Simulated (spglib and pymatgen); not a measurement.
**CsPH2O4 in P2₁**

```cif
data_H4Cs2O8P2
_chemical_formula_sum 'Cs2 H4 P2 O8'
_space_group_name_H-M_alt 'P21'
_space_group_IT_number 4
_space_group_name_Hall 'P 2yb'
_cell_length_a 4.87626
_cell_length_b 6.25789
_cell_length_c 7.85596
_cell_angle_alpha 90.000
_cell_angle_beta 106.538
_cell_angle_gamma 90.000
loop_
_atom_site_label
_atom_site_type_symbol
_atom_site_symmetry_multiplicity
_atom_site_Wyckoff_symbol
_atom_site_fract_x
_atom_site_fract_y
_atom_site_fract_z
_atom_site_occupancy
Cs1 Cs 2 a 0.26300 0.21937 0.73476 1
H1 H 2 a 0.03644 0.98380 0.02436 1
H2 H 2 a 0.68019 0.22357 0.35464 1
P1 P 2 a 0.20783 0.23024 0.23814 1
O1 O 2 a 0.21345 0.01928 0.13000 1
O2 O 2 a 0.20674 0.42364 0.12245 1
O3 O 2 a 0.02768 0.72373 0.67409 1
O4 O 2 a 0.49685 0.21988 0.39049 1
```

### Question
What layers does a cut along (010) meet, and what is the surface unit cell?

### Answer
Surface mesh 4.876 Å × 7.856 Å, angle 106.5°, area 36.72 Å². The stacking repeats (up to a lateral shift) every 6.258 Å. Layers (atoms within 0.1 Å grouped), per mesh:

```tsv
layer	height (Å)	atoms	gap to next (Å)
1	0.02	Cs O2 H P	1.25
2	1.28	O	0.38
3	1.65	H	0.22
4	1.88	O	1.28
5	3.15	Cs O2 H P	1.25
6	4.41	O	0.38
7	4.78	H	0.22
8	5.01	O	1.28
```

The structure is the DFT-relaxed one (GGA, GGA+U or r2SCAN) of Materials Project entry mp-1188121. Worked out with spglib and pymatgen to 0.01 Å.
